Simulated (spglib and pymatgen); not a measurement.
Space group Immm (No. 71); a = 3.5047 Å, b = 3.7164 Å, c = 12.7063 Å, α = 90.00°, β = 90.00°, γ = 90.00°

| atom | site | symmetry | x | y | z |
|---|---|---|---|---|---|
| Li | 2a | mmm | 0.0000 | 0.0000 | 0.0000 |
| Nd | 4i | mm2 | 0.0000 | 0.0000 | 0.3640 |
| H | 2b | mmm | 0.5000 | 0.0000 | 0.0000 |
| O | 2d | mmm | 0.0000 | 0.5000 | 0.0000 |
| O | 4i | mm2 | 0.0000 | 0.0000 | 0.1765 |

### Question
Describe the stacking of atomic layers parallel to (010) and the surface mesh of an ideal cut.

### Answer
Surface mesh 3.505 Å × 12.706 Å, angle 90.0°, area 44.53 Å². The stacking repeats (up to a lateral shift) every 1.858 Å. Layers (atoms within 0.1 Å grouped), per mesh:

```json
[
 {"layer": "1", "height (Å)": "0.00", "atoms": "H Li Nd2 O3", "gap to next (Å)": "1.86"}
]
```

Structure: Materials Project mp-24150, relaxed with DFT. Analysis: spglib and pymatgen, 0.01 Å.
